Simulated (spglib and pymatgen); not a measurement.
Space group Pnma (No. 62); a = 11.5586 Å, b = 4.1732 Å, c = 11.5555 Å, α = β = γ = 90.00°

| atom | site | symmetry | x | y | z |
|---|---|---|---|---|---|
| Sm | 4c | .m. | 0.0615 | 0.2500 | 0.1252 |
| Sm | 4c | .m. | 0.3834 | 0.2500 | 0.0575 |
| Sm | 4c | .m. | 0.2132 | 0.2500 | 0.8033 |
| Si | 4c | .m. | 0.3002 | 0.2500 | 0.4912 |
| Si | 4c | .m. | 0.0289 | 0.7500 | 0.3135 |
| Ni | 4c | .m. | 0.1289 | 0.2500 | 0.3649 |

Question: Generate every atomic position in the conventional cell.

Answer: 24 atoms, in fractional coordinates:

| atom | x | y | z |
|---|---|---|---|
| Sm | 0.0615 | 0.2500 | 0.1252 |
| Sm | 0.4385 | 0.7500 | 0.6252 |
| Sm | 0.5615 | 0.2500 | 0.3748 |
| Sm | 0.9385 | 0.7500 | 0.8748 |
| Sm | 0.1166 | 0.7500 | 0.5575 |
| Sm | 0.3834 | 0.2500 | 0.0575 |
| Sm | 0.6166 | 0.7500 | 0.9425 |
| Sm | 0.8834 | 0.2500 | 0.4425 |
| Sm | 0.2132 | 0.2500 | 0.8033 |
| Sm | 0.2868 | 0.7500 | 0.3033 |
| Sm | 0.7132 | 0.2500 | 0.6967 |
| Sm | 0.7868 | 0.7500 | 0.1967 |
| Si | 0.1998 | 0.7500 | 0.9912 |
| Si | 0.3002 | 0.2500 | 0.4912 |
| Si | 0.6998 | 0.7500 | 0.5088 |
| Si | 0.8002 | 0.2500 | 0.0088 |
| Si | 0.0289 | 0.7500 | 0.3135 |
| Si | 0.4711 | 0.2500 | 0.8135 |
| Si | 0.5289 | 0.7500 | 0.1865 |
| Si | 0.9711 | 0.2500 | 0.6865 |
| Ni | 0.1289 | 0.2500 | 0.3649 |
| Ni | 0.3711 | 0.7500 | 0.8649 |
| Ni | 0.6289 | 0.2500 | 0.1351 |
| Ni | 0.8711 | 0.7500 | 0.6351 |

Coordinates from mp-617312 of the Materials Project (computed, not measured). Analysis: spglib and pymatgen, 0.01 Å.
